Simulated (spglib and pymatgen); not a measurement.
Yb(MnSb)$_{2}$: a form to analyse

The cell below is in an arbitrary setting: basis, origin, orientation and order of atoms are not standard.

```
Yb(MnSb)2
1.0
   -4.45226     0.00000    -7.58972
    0.00000     0.00000    -7.58972
    6.67839    -3.85577     0.00000
Mn Sb Yb
2 2 1
Cartesian
  4.81107  -3.04004  -0.94211
  2.58496  -1.75480  -6.71759
  4.81107  -3.04004  -5.75695
  2.58496  -1.75480  -1.90274
  0.35885  -0.46956  -3.82985
```

**Question.** Determine the space group and list the independent atoms.

**Answer.** Trigonal, point group -3m, Pearson symbol hP5; the primitive cell holds 5 atoms. Sites, in one of the equivalent choices of origin:

Space group P-3m1 (No. 164); a = 4.452 Å, b = 4.452 Å, c = 7.590 Å, α = 90.00°, β = 90.00°, γ = 120.00°

```json
[
 {"atom": "Yb", "site": "1a", "symmetry": "-3m.", "x": "0.0000", "y": "0.0000", "z": "0.0000"},
 {"atom": "Mn", "site": "2d", "symmetry": "3m.", "x": "0.6667", "y": "0.3333", "z": "0.3805"},
 {"atom": "Sb", "site": "2d", "symmetry": "3m.", "x": "0.3333", "y": "0.6667", "z": "0.2539"}
]
```

Structure: Materials Project mp-4836, relaxed with DFT. Worked out with spglib and pymatgen to 0.01 Å.
